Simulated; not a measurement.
A set of related cells and their density of states at the Fermi level.

Cell A: TaN (rock salt, Fm-3m), 2 atoms in the cell, k-point mesh 14×14×14 on the run's own vectors.
```
TaN
1.0
    0.00000     2.20862     2.20862
    2.20862     0.00000     2.20862
    2.20862     2.20862     0.00000
Ta N
1 1
Cartesian
  2.20862   2.20862   2.20862
  0.00000   0.00000   0.00000
```

Cell B: TaN (P-6m2), 2 atoms in the cell; this is a cell whose start was taken from, or built on, an entry of a structure database, and that this text hasn't matched to a measured one, k-point mesh 12×18×18 on the run's own vectors.
```
TaN
1.0
    0.00000     0.00000     2.89781
    2.95000     0.00000     0.00000
   -1.47500     2.55478     0.00000
Ta N
1 1
Direct
  0.50000   0.00000   0.00000
  0.00000   0.66667   0.33333
```

Cell C: Ta5N6 (P6₃/mcm), 22 atoms in the cell; this is a cell whose start was taken from, or built on, an entry of a structure database, and that this text hasn't matched to a measured one, k-point mesh 7×7×4 on the run's own vectors.
```
Ta5N6
1.0
    5.21535     0.00000     0.00000
   -2.60767     4.51662     0.00000
    0.00000     0.00000    10.43990
Ta N
10 12
Cartesian
  3.52477   0.00000   7.82992
  1.69058   0.00000   2.60997
  1.76238   3.05254   2.60997
  0.84529   1.46408   7.82992
 -1.76238   3.05254   7.82992
  4.37006   1.46408   2.60997
  0.00000   3.01108   5.21995
  2.60767   1.50554   5.21995
  2.60767   1.50554   0.00000
  0.00000   3.01108   0.00000
  0.88641   1.53531   3.94714
  1.72126   2.98131   6.49276
  4.32893   1.53531   9.16708
  3.49409   2.98131   1.27281
  3.44252   0.00000   3.94714
  1.77283   0.00000   6.49276
  1.72126   2.98131   9.16708
  0.88641   1.53531   1.27281
  3.49409   2.98131   3.94714
  4.32893   1.53531   6.49276
  1.77283   0.00000   9.16708
  3.44252   0.00000   1.27281
```

Cell D: Ta4N5 (I4/m), 9 atoms in the cell; this is a cell whose start was taken from, or built on, an entry of a structure database, and that this text hasn't matched to a measured one, k-point mesh 10×10×10 on the run's own vectors.
```
Ta4N5
1.0
    0.00000     0.00000     4.28751
   -3.44586     3.44586     2.14376
   -3.44586    -3.44586     2.14376
Ta N
4 5
Direct
  0.60502   0.17870   0.61126
  0.39498   0.82130   0.38874
  0.21628   0.38874   0.17870
  0.78372   0.61126   0.82130
  0.50000   0.00000   0.00000
  0.30707   0.60101   0.78484
  0.69293   0.39899   0.21516
  0.09191   0.21516   0.60101
  0.90809   0.78484   0.39899
```

Cell E: Ta3N5 (Cmcm), 16 atoms in the cell, k-point mesh 10×10×4 on the run's own vectors.
```xyz
16
Lattice="-3.9007 0.0000 0.0000 1.9503 -5.1522 0.0000 0.0000 0.0000 10.3397" Properties=species:S:1:pos:R:3 pbc="T T T"
Ta     0.0000    -2.0368     7.7548
Ta    -1.9503    -3.1154     2.5849
Ta    -1.9503    -3.7776     9.7243
Ta     0.0000    -1.3746     0.6154
Ta     0.0000    -1.3746     4.5544
Ta    -1.9503    -3.7776     5.7853
N      0.0000    -0.4834     9.1063
N     -1.9503    -4.6688     1.2334
N     -1.9503    -4.6688     3.9364
N      0.0000    -0.4834     6.4033
N     -1.9503    -1.9725     0.7641
N      0.0000    -3.1797     9.5756
N      0.0000    -3.1797     5.9340
N     -1.9503    -1.9725     4.4057
N      0.0000    -2.4387     2.5849
N     -1.9503    -2.7135     7.7548
```

All numbers come from an electronic-structure code, plane waves with PAW, the program's default PAW set, cutoff 500 eV. The structures are at rest with PBE; other levels are single points on them. Neutral cells; Fermi-Dirac smearing of at most 0.05 eV in the solids, energies taken to zero width. The lattices are those relaxed with PBE, so at other levels the solids can be strained. Larger cells are relaxed from a start prepared with the learned potential CHGNet, on a coarser mesh till forces fall under 0.03 eV/Å, which some starts already meet. Cells are local rest points, mostly with their start's symmetry. The runs are scalar-relativistic, without spin-orbit coupling. A dispersion term ran beside these levels; it doesn't touch the electrons. Both spins, broadened by a Gaussian of 0.2 eV on the run's mesh.

Task: Predict the density of states at the Fermi level (states/eV per atom) of each cell with r2SCAN.

Result: 
```tsv
system	r2SCAN
A	0.42
B	0.03
C	0.32
D	0.18
E	0 (gapped)
```

With r2SCAN the value is lowest for E and highest for A.
